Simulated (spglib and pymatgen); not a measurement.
**EuIn4Pd: a form to analyse**

```yaml
crystal:
  lattice:
    - [2.28847, -8.54947, 0.00000]
    - [2.28847, 8.54947, 0.00000]
    - [0.00000, 0.00000, 7.39152]
  atoms:
    - { symbol: Eu, position: [0.12306, 0.87694, 0.25000] }
    - { symbol: Eu, position: [0.87694, 0.12306, 0.75000] }
    - { symbol: In, position: [0.50000, 0.50000, 0.00000] }
    - { symbol: In, position: [0.50000, 0.50000, 0.50000] }
    - { symbol: In, position: [0.68362, 0.31638, 0.54818] }
    - { symbol: In, position: [0.31638, 0.68362, 0.45182] }
    - { symbol: In, position: [0.31638, 0.68362, 0.04818] }
    - { symbol: In, position: [0.68362, 0.31638, 0.95182] }
    - { symbol: In, position: [0.06782, 0.93218, 0.75000] }
    - { symbol: In, position: [0.93218, 0.06782, 0.25000] }
    - { symbol: Pd, position: [0.22372, 0.77628, 0.75000] }
    - { symbol: Pd, position: [0.77628, 0.22372, 0.25000] }
```

Task: Write the same structure as an XYZ file.

Result: 
```xyz
12
Lattice="2.2885 -8.5495 0.0000 2.2885 8.5495 0.0000 0.0000 0.0000 7.3915" Properties=species:S:1:pos:R:3 pbc="T T T"
Eu     2.2885     6.4453     1.8479
Eu     2.2885    -6.4453     5.5436
In     2.2885     0.0000     0.0000
In     2.2885     0.0000     3.6958
In     2.2885    -3.1397     4.0519
In     2.2885     3.1397     3.3396
In     2.2885     3.1397     0.3561
In     2.2885    -3.1397     7.0354
In     2.2885     7.3898     5.5436
In     2.2885    -7.3898     1.8479
Pd     2.2885     4.7241     5.5436
Pd     2.2885    -4.7241     1.8479
```

Structure: Materials Project mp-22008, relaxed with DFT. Analysis: spglib and pymatgen, 0.01 Å.
